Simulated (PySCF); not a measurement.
Gas-phase reaction: 2 MoO₃ + O₂ + 2 H₂ ⇌ 2 MoO₂(OH)₂

Method: PySCF energies (xtb for GFN2) plus ideal-gas RRHO corrections (1 bar). S°(298 K) at PBE0/def2-TZVP differs from the NASA 1993 table for MoO₃ (+7 J/mol/K); whether the harmonic model or the table's entry is off was not settled. † marks an energy on the PBE0/def2-TZVP geometry and frequencies; other levels use their own. CCSD(T) freezes the core. Open shells (unrestricted): O₂ (multiplicity 3); the rest are closed-shell singlets. GFN2 has no spin-polarisation term. Mo: scalar-relativistic def2 core potential, no spin-orbit coupling. No R ln 2 is added for the mirror-image form of MoO₂(OH)₂. CCSD(T) isn't extrapolated to the basis-set limit; its ΔH°(298 K) is -995.2 kJ in def2-SVP and -1038.5 kJ in def2-TZVPP. The harmonic model lacks anharmonicity and excited electronic states, which grow with temperature; levels with a mode under 35 cm⁻¹ are left out. Strong static correlation: MoO₃. Warning, large T1 diagnostic: MoO₂(OH)₂, MoO₃ (CCSD(T)/def2-SVP†, CCSD(T)/def2-TZVPP†). Warning, point group unlike the PBE0 one: MoO₂(OH)₂ (GFN2-xTB).

ΔH° and ΔS° at 298 K: BLYP/def2-TZVP† -935 kJ, -372 J/K; CCSD(T)/def2-SVP† -995 kJ, -372 J/K; CCSD(T)/def2-TZVPP† -1039 kJ, -372 J/K; GFN2-xTB -1449 kJ, -368 J/K.

**Question.** With the heat capacities included, give log10 K (1 bar) at 1000, 1400, 1600, 1800, 2000 K from BLYP/def2-TZVP†, CCSD(T)/def2-SVP†, CCSD(T)/def2-TZVPP†, GFN2-xTB.

**Answer.** 
```csv
T (K),BLYP/def2-TZVP†,CCSD(T)/def2-SVP†,CCSD(T)/def2-TZVPP†,GFN2-xTB
1000,29.7,32.8,35.1,56.9
1400,16.0,18.2,19.8,35.5
1600,11.7,13.7,15.1,28.9
1800,8.4,10.2,11.4,23.7
2000,5.8,7.4,8.5,19.6
```
